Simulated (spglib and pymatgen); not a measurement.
Film: NdCd2, P6/mmm (No. 191), a = b = 5.0394 Å, c = 3.4883 Å, α = β = 90.00°, γ = 120.00°.

Substrate: Ge, Fd-3m, origin choice 1 (No. 227), a = b = c = 5.6749 Å, α = β = γ = 90.00°; face (111).

**Question.** Find a small coincidence cell for low-index faces of NdCd2 on Ge (111), and its misfit.

**Answer.** One answer among several that fit: lattice matching after Zur and McGill, cells up to 250 Å², about 3 % in length and 1 % in angle, strain as put on the film; geometry alone, chemistry at the interface ignored.

```tsv
film face	film meshes	substrate meshes	area (Å²)	side 1 (Å)	side 2 (Å)	angle (°)	strain 1 (%)	strain 2 (%)
(001)	none	–	–	–	–	–	–	–
(100)	4	5	69.7	6.95	10.62	70.9	-0.4	-0.5
(110)	6	13	181.3	6.95	26.31	82.4	-0.4	-0.4
(101)	6	12	167.3	12.04	13.90	90.0	-1.8	+0.9
```

Ge: Coordinates from mp-32 of the Materials Project (computed, not measured).

Coordinates from mp-1008865 of the Materials Project (computed, not measured). (spglib and pymatgen; tolerance 0.01 Å.)
